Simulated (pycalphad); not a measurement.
An equivalent pycalphad script:

```python
from pycalphad import Database, equilibrium, calculate, variables as v
import numpy as np
db = Database('COST507.tdb')
comps = ['NI', 'CU', 'VA']
phases = ['FCC_A1', 'LIQUID']
eq = equilibrium(db, comps, phases, {v.X('CU'): 0.0042, v.T: np.arange(1900, 499, -50), v.P: 101325, v.N: 1}, output=['HM', 'SM'])
```

Source of the numbers: pycalphad with the COST 507 light-alloy database (1999); pressure 1 atm. These are 1990s assessments: newer ones move some temperatures and phases. Phase fractions are per mole of atoms. Kinetics are ignored, which matters at the lower temperatures.

Results at three of the temperatures:

```
T = 1400.00 K, P = 101325 Pa, N = 1 mol of atoms
G = -74034 J/mol, H = 35246 J/mol, S = 78.06 J/(mol K)  (SER reference)
chemical potentials (J/mol): Ni -73820, Cu -124772
phase             fraction      x(Ni)      x(Cu)
FCC_A1              1.0000     0.9958     0.0042
```

```
T = 850.00 K, P = 101325 Pa, N = 1 mol of atoms
G = -35364 J/mol, H = 16990 J/mol, S = 61.59 J/(mol K)  (SER reference)
chemical potentials (J/mol): Ni -35245, Cu -63359
phase             fraction      x(Ni)      x(Cu)
FCC_A1              1.0000     0.9958     0.0042
```

```
T = 650.00 K, P = 101325 Pa, N = 1 mol of atoms
G = -23834 J/mol, H = 10816 J/mol, S = 53.31 J/(mol K)  (SER reference)
chemical potentials (J/mol): Ni -23754, Cu -42953
phase             fraction      x(Ni)      x(Cu)
FCC_A1              1.0000     0.9958     0.0042
```

Changes of the phase set, refined by bisection:

```
T (K)      phases above     phases below
------  ---------------  ---------------
1727.0           LIQUID  FCC_A1 + LIQUID
1726.6  FCC_A1 + LIQUID           FCC_A1
```

FCC_A1 is fcc.
